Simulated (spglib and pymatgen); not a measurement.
The cell below is in an arbitrary setting: basis, origin, orientation and order of atoms are not standard.

```cif
data_Br4S4Sb4
_chemical_formula_sum 'Br4 S4 Sb4'
_space_group_name_H-M_alt 'P 1'
_space_group_IT_number 1
_cell_length_a 4.01410
_cell_length_b 9.65499
_cell_length_c 14.06010
_cell_angle_alpha 133.369
_cell_angle_beta 106.589
_cell_angle_gamma 65.433
loop_
_space_group_symop_operation_xyz
  'x, y, z'
loop_
_atom_site_label
_atom_site_type_symbol
_atom_site_fract_x
_atom_site_fract_y
_atom_site_fract_z
_atom_site_occupancy
Br1 Br 0.78756 0.59761 0.78454 1
Br2 Br 0.28756 0.97281 0.65974 1
Br3 Br 0.31334 0.94703 0.15974 1
Br4 Br 0.81334 0.57183 0.28454 1
S1 S 0.64729 0.38760 0.93005 1
S2 S 0.96203 0.07286 0.43005 1
S3 S 0.46203 0.15704 0.01423 1
S4 S 0.14729 0.47178 0.51423 1
Sb1 Sb 0.42066 0.29510 0.60246 1
Sb2 Sb 0.92066 0.03446 0.84182 1
Sb3 Sb 0.70558 0.24954 0.34182 1
Sb4 Sb 0.20558 0.51018 0.10246 1
```

**Question.** What is the symmetry of this crystal? Give space group, standard cell and sites.

**Answer.** Orthorhombic, point group mm2, Pearson symbol oP12; the primitive cell holds 12 atoms. Sites, in one of the equivalent choices of origin:

Space group Pna2₁ (No. 33); a = 8.781 Å, b = 10.221 Å, c = 4.014 Å, α = 90.00°, β = 90.00°, γ = 90.00°

```json
[
 {"atom": "Sb", "site": "4a", "symmetry": "1", "x": "0.1075", "y": "0.1303", "z": "0.2691"},
 {"atom": "S", "site": "4a", "symmetry": "1", "x": "0.3426", "y": "0.4579", "z": "0.2606"},
 {"atom": "Br", "site": "4a", "symmetry": "1", "x": "0.0129", "y": "0.6876", "z": "0.2564"}
]
```

Structure: Materials Project mp-1103194, relaxed with DFT. Analysis: spglib and pymatgen, 0.01 Å.
